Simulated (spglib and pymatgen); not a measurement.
Space group R-3, hexagonal axes (No. 148); a = 7.4026 Å, b = 7.4026 Å, c = 7.4062 Å, α = 90.00°, β = 90.00°, γ = 120.00°

| atom | site | symmetry | x | y | z |
|---|---|---|---|---|---|
| Ba | 3a | -3. | 0.0000 | 0.0000 | 0.0000 |
| Sn | 3b | -3. | 0.0000 | 0.0000 | 0.5000 |
| F | 18f | 1 | 0.2691 | 0.4318 | 0.0012 |

Q: List the strongest reflections for Ag Kα radiation (λ = 0.560885 Å).

A: Simulated powder pattern, Ag Kα, λ = 0.560885 Å (kinematic, ideal powder, no thermal factors, no anomalous dispersion; the 30 strongest lines at most, above 1 %, up to 2θ = 30°):

| 2θ (°) | d (Å) | I/Imax (%) | hkl |
|---|---|---|---|
| 8.69 | 3.701 | 100 | (1 1 -2 0) |
| 10.03 | 3.207 | 67 | (0 1 -1 2) |
| 13.05 | 2.469 | 3.7 | (0003) |
| 13.29 | 2.424 | 30 | (2 0 -2 2) |
| 13.99 | 2.303 | 8.6 | (2 1 -3 1)+(3 -1 -2 1) |
| 15.08 | 2.137 | 21 | (3 0 -3 0) |
| 15.90 | 2.028 | 74 | (3 -2 -1 2)+(1 2 -3 2) |
| 17.43 | 1.851 | 18 | (2 2 -4 0) |
| 18.14 | 1.779 | 14 | (1 0 -1 4) |
| 20.15 | 1.603 | 30 | (4 -1 -3 2)+(3 1 -4 2) |
| 21.98 | 1.471 | 37 | (2 1 -3 4)+(0 4 -4 2) |
| 23.13 | 1.399 | 21 | (1 4 -5 0)+(4 1 -5 0) |
| 23.68 | 1.367 | 13 | (5 -3 -2 2)+(2 3 -5 2) |
| 25.26 | 1.282 | 10 | (4 -3 -1 4)+(1 3 -4 4) |
| 26.26 | 1.234 | 3.3 | (0006) |
| 26.28 | 1.234 | 6.2 | (3 3 -6 0) |
| 26.64 | 1.217 | 1.5 | (1 4 -5 3)+(5 -1 -4 3) |
| 26.76 | 1.212 | 11 | (5 0 -5 2)+(4 0 -4 4) |
| 27.71 | 1.171 | 8.5 | (1 1 -2 6)+(2 -1 -1 6) |
| 28.19 | 1.152 | 18 | (4 2 -6 2)+(3 2 -5 4) |
| 29.55 | 1.099 | 6.1 | (1 5 -6 2)+(6 -5 -1 2) |

The structure is the DFT-relaxed one (GGA, GGA+U or r2SCAN) of Materials Project entry mp-8290. By spglib and pymatgen, symprec 0.01 Å.
